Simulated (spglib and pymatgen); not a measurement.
**Mo2SeS3 in P3m1**

Space group P3m1 (No. 156); a = b = 3.217 Å, c = 34.908 Å, α = β = 90.00°, γ = 120.00°

```tsv
atom	site	symmetry	x	y	z
Mo	1a	3m.	0.0000	0.0000	0.0950
Mo	1a	3m.	0.0000	0.0000	0.4689
Mo	1b	3m.	0.3333	0.6667	0.2823
Mo	1b	3m.	0.3333	0.6667	0.6567
Se	1a	3m.	0.0000	0.0000	0.7051
Se	1a	3m.	0.0000	0.0000	0.6083
S	1a	3m.	0.0000	0.0000	0.3265
S	1b	3m.	0.3333	0.6667	0.0509
S	1b	3m.	0.3333	0.6667	0.4247
S	1b	3m.	0.3333	0.6667	0.1392
S	1b	3m.	0.3333	0.6667	0.5130
S	1a	3m.	0.0000	0.0000	0.2381
```

Decompose the zone-centre vibrations into irreducible representations and say which are IR or Raman active.

Point group 3m, 12 atoms in the primitive cell, 36 modes. Γ = 12A1 + 12E. Acoustic: A1 + E. IR active: 11A1 + 11E. Raman active: 11A1 + 11E. Silent: none. (Labels as in phonopy's character tables, standard setting.)

Coordinates from mp-1027890 of the Materials Project (computed, not measured). By spglib and pymatgen, symprec 0.01 Å.
